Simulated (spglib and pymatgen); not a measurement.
## Cr3GeC in Cmcm

Space group Cmcm (No. 63); a = 2.868 Å, b = 10.291 Å, c = 7.648 Å, α = β = γ = 90.00°

```json
[
 {"atom": "Cr", "site": "8f", "symmetry": "m..", "x": "0.0000", "y": "0.1256", "z": "0.5443"},
 {"atom": "Cr", "site": "4c", "symmetry": "m2m", "x": "0.0000", "y": "0.5309", "z": "0.2500"},
 {"atom": "Ge", "site": "4c", "symmetry": "m2m", "x": "0.0000", "y": "0.2398", "z": "0.2500"},
 {"atom": "C", "site": "4b", "symmetry": "2/m..", "x": "0.0000", "y": "0.5000", "z": "0.0000"}
]
```

Question: Expand the sites to the full conventional cell.

Answer: 20 atoms, in fractional coordinates:

```
atom       x       y       z
----  ------  ------  ------
Cr    0.0000  0.1256  0.5443
Cr    0.0000  0.1256  0.9557
Cr    0.0000  0.8744  0.0443
Cr    0.0000  0.8744  0.4557
Cr    0.5000  0.3744  0.0443
Cr    0.5000  0.3744  0.4557
Cr    0.5000  0.6256  0.5443
Cr    0.5000  0.6256  0.9557
Cr    0.0000  0.4691  0.7500
Cr    0.0000  0.5309  0.2500
Cr    0.5000  0.0309  0.2500
Cr    0.5000  0.9691  0.7500
Ge    0.0000  0.2398  0.2500
Ge    0.0000  0.7602  0.7500
Ge    0.5000  0.2602  0.7500
Ge    0.5000  0.7398  0.2500
C     0.0000  0.5000  0.0000
C     0.0000  0.5000  0.5000
C     0.5000  0.0000  0.0000
C     0.5000  0.0000  0.5000
```

The structure is the DFT-relaxed one (GGA, GGA+U or r2SCAN) of Materials Project entry mp-29804. (spglib and pymatgen; tolerance 0.01 Å.)
